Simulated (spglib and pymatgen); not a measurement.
SbTePd in P2₁3

Space group P2₁3 (No. 198); a = b = c = 6.6066 Å, α = β = γ = 90.00°

```csv
atom,site,symmetry,x,y,z
Sb,4a,.3.,0.6265,0.6265,0.6265
Te,4a,.3.,0.3750,0.3750,0.3750
Pd,4a,.3.,0.0043,0.0043,0.0043
```

In the conventional cell, repeated periodically, the Te atom at (0.3750, 0.3750, 0.3750) of the first cell is replaced by Sc; no atom relaxes.

**Question.** Give the symmetry of the changed crystal and its independent sites.

**Answer.** Trigonal, point group 3 (order 3, from 12), Pearson symbol hR12. (No energy is implied.) Sites in one of the equivalent settings:

Space group R3, hexagonal axes (No. 146); a = b = 9.3431 Å, c = 11.4429 Å, α = β = 90.00°, γ = 120.00°

```tsv
atom	site	symmetry	x	y	z
Sb	3a	3.	0.0000	0.0000	0.6265
Sb	9b	1	0.2490	0.2510	0.1245
Sc	3a	3.	0.0000	0.0000	0.3750
Te	9b	1	0.7500	0.7500	0.8750
Pd	3a	3.	0.0000	0.0000	0.0043
Pd	9b	1	0.1724	0.3362	0.3319
```

Coordinates from mp-10850 of the Materials Project (computed, not measured). Analysis: spglib and pymatgen, 0.01 Å.
